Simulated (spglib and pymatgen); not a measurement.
**La3MnFeS7: one structure**

```
CELL_PARAMETERS angstrom
     10.25793     0.00000     0.00000
     -5.12897     8.88363     0.00000
      0.00000     0.00000     6.03964
ATOMIC_POSITIONS crystal
  La 0.85952 0.23556 0.24075
  La 0.62396 0.85952 0.74075
  La 0.76444 0.62396 0.24075
  La 0.14048 0.76444 0.74075
  La 0.37604 0.14048 0.24075
  La 0.23556 0.37604 0.74075
  Mn 0.00000 0.00000 0.01676
  Mn 0.00000 0.00000 0.51676
  Fe 0.33333 0.66667 0.15557
  Fe 0.66667 0.33333 0.65557
  S  0.33333 0.66667 0.52612
  S  0.66667 0.33333 0.02612
  S  0.58289 0.10066 0.51414
  S  0.48223 0.58289 0.01414
  S  0.89934 0.48223 0.51414
  S  0.41711 0.89934 0.01414
  S  0.51777 0.41711 0.51414
  S  0.10066 0.51777 0.01414
  S  0.91176 0.14600 0.77895
  S  0.76576 0.91176 0.27895
  S  0.85400 0.76576 0.77895
  S  0.08824 0.85400 0.27895
  S  0.23424 0.08824 0.77895
  S  0.14600 0.23424 0.27895
```

Give it as an XYZ file.


```xyz
24
Lattice="10.2579 0.0000 0.0000 -5.1290 8.8836 0.0000 0.0000 0.0000 6.0396" Properties=species:S:1:pos:R:3 pbc="T T T"
La     7.6087     2.0926     1.4540
La     1.9921     7.6357     4.4739
La     4.6413     5.5430     1.4540
La    -2.4798     6.7910     4.4739
La     3.1369     1.2480     1.4540
La     0.4877     3.3406     4.4739
Mn     0.0000     0.0000     0.1012
Mn     0.0000     0.0000     3.1210
Fe     0.0000     5.9224     0.9396
Fe     5.1290     2.9612     3.9594
S      0.0000     5.9224     3.1776
S      5.1290     2.9612     0.1578
S      5.4630     0.8942     3.1052
S      1.9571     5.1782     0.0854
S      6.7520     4.2840     3.1052
S     -0.3340     7.9894     0.0854
S      3.1719     3.7055     3.1052
S     -1.6231     4.5997     0.0854
S      8.6039     1.2970     4.7046
S      3.1787     8.0997     1.6848
S      4.8327     6.8027     4.7046
S     -3.4750     7.5866     1.6848
S      1.9502     0.7839     4.7046
S      0.2962     2.0809     1.6848
```

Coordinates from mp-18484 of the Materials Project (computed, not measured). By spglib and pymatgen, symprec 0.01 Å.
